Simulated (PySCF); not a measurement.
Gas-phase reaction: 2 BF(OH)2 + F2 = 2 BF2 + 2 H2 + 4 O

Method: PySCF energies plus ideal-gas RRHO corrections (1 bar). † marks an energy on the PBE0/def2-TZVP geometry and frequencies; other levels use their own. MP2 freezes the core. 6-31G* has spherical d functions here. Open shells (unrestricted): BF2 (multiplicity 2), O (multiplicity 3, electronic degeneracy 9); the rest are closed-shell singlets. Spin-orbit splitting is ignored; it lowers the true energy and changes the entropy of O. B3LYP is the form with VWN-RPA correlation. BF(OH)2: computed as isolated molecules; such fragments, hydroxides, amides, oligomers or adducts are transient or little studied in the gas. MP2 isn't extrapolated to the basis-set limit; its ΔH°(298 K) is 2037.9 kJ in def2-SVP and 2128.2 kJ in def2-TZVPP. The harmonic model lacks anharmonicity and excited electronic states, which grow with temperature; levels with a mode under 35 cm⁻¹ are left out. Internal rotation in BF(OH)2 is treated as a harmonic vibration of one conformer, which makes the entropy rough.

ΔH° and ΔS° at 298 K: B3LYP/6-31G* 1982 kJ, 647 J/K; B3LYP/def2-TZVP† 2017 kJ, 647 J/K; HF/def2-TZVP† 1085 kJ, 647 J/K; MP2/def2-SVP† 2038 kJ, 647 J/K; MP2/def2-TZVPP† 2128 kJ, 647 J/K.

Question: With the heat capacities included, give log10 K (1 bar) at 600, 800, 1600, 2000, 2500 K from B3LYP/6-31G*, B3LYP/def2-TZVP†, HF/def2-TZVP†, MP2/def2-SVP†, MP2/def2-TZVPP†.

Answer: 
```tsv
T (K)	B3LYP/6-31G*	B3LYP/def2-TZVP†	HF/def2-TZVP†	MP2/def2-SVP†	MP2/def2-TZVPP†
600	-138.3	-141.3	-60.2	-143.1	-151.0
800	-94.9	-97.2	-36.3	-98.5	-104.4
1600	-29.7	-30.9	-0.5	-31.5	-34.5
2000	-16.8	-17.7	6.7	-18.2	-20.6
2500	-6.4	-7.1	12.3	-7.6	-9.5
```
